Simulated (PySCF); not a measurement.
Gas-phase reaction: B2O + O = 2 BO

Method: PySCF energies plus ideal-gas RRHO corrections (1 bar). Table values come from the NASA 1993 polynomials. After a fit of one offset per element over all species, the range-separated, M06-2X, PBE0/def2-QZVP and CCSD(T)/def2-TZVPP enthalpies, where run, lie to one side of the table for B2O (+77 kJ/mol), BO (+18 kJ/mol): a fault of the table's entry, another state or a shared error of the levels is possible; this was not checked at source. † marks an energy on the PBE0/def2-TZVP geometry and frequencies. MP2 freezes the core. Open shells (unrestricted): O (multiplicity 3), BO (multiplicity 2); the rest are closed-shell singlets. Spin-orbit splitting is ignored; it lowers the true energy and changes the entropy of O. For this reaction the table lies outside the span of B3LYP, CCSD(T), M06-2X, MP2, PBE0, r2SCAN, ωB97M-V, ωB97X-V in their largest bases here; which side is off was not settled. MP2 isn't extrapolated to the basis-set limit. Strong static correlation: B2O. The table's entry may be an old estimate for B2O, BO (not checked at source).

| level | ΔH°(298 K), kJ |
|---|---|
| table | -345.4 |
| M06-2X/def2-TZVP† | -407.7 |
| MP2/def2-TZVPP† | … |
| PBE0/def2-QZVP† | … |
| PBE0/def2-SVP† | -430.1 |
| ωB97X-V/def2-TZVP† | … |

Problem. Some entries are withheld; supply them.

Solution. 
- MP2/def2-TZVPP†, ΔH°(298 K), kJ: -460.2
- PBE0/def2-QZVP†, ΔH°(298 K), kJ: -417.6
- ωB97X-V/def2-TZVP†, ΔH°(298 K), kJ: -376.1
